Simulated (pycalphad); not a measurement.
CALPHAD calculation (pycalphad, COST 507 light-alloy database (1999)), 1 atm. The database dates from 1999; later assessments differ in places, in temperatures and in the compounds included. Kinetics are ignored, which matters at the lower temperatures.

Molar enthalpy of Mg-13.44Zn-3Cu (at.%) in equilibrium (SER reference):

```
T (K)  H (kJ/mol)                       phases
-----  ----------  ---------------------------
1050        27.29                       LIQUID
1010        25.89                       LIQUID
970         24.46                       LIQUID
930         23.03                       LIQUID
890         21.59                       LIQUID
850         20.18                       LIQUID
810         18.77                       LIQUID
790         18.08                       LIQUID
770         16.95              LIQUID + HCP_A3
730         14.23              LIQUID + HCP_A3
690         10.51  HCP_A3 + LIQUID + LAVES_C15
650          6.22           HCP_A3 + LAVES_C36
630          5.62           HCP_A3 + LAVES_C36
610          5.03           HCP_A3 + LAVES_C36
570          3.85           HCP_A3 + LAVES_C36
530          2.70           HCP_A3 + LAVES_C36
490          1.57    HCP_A3 + LAVES_C36 + MGZN
450          0.46    HCP_A3 + LAVES_C36 + MGZN
410         -0.63    HCP_A3 + LAVES_C36 + MGZN
370         -1.70    HCP_A3 + LAVES_C36 + MGZN
```

Cooling from 790 K to 650 K, across the freezing range, releases 11.9 kJ/mol, or 382 J/g. The slope is 35 J/(mol K) in the liquid and 30 J/(mol K) just below the solidus, where it includes any heat of precipitation. Liquidus 779 K, solidus 655 K. Changes were sought between steps of 20 K, so a narrower field can be missed.

Database names, with the compositions (at.%) that they take in these runs: LAVES_C15: Zn 44 Mg 34 Cu 23; LAVES_C36: Zn 51-54 Mg 33 Cu 13-16; MGZN: Mg 48 Zn 46 Cu 6. HCP_A3 is hcp.
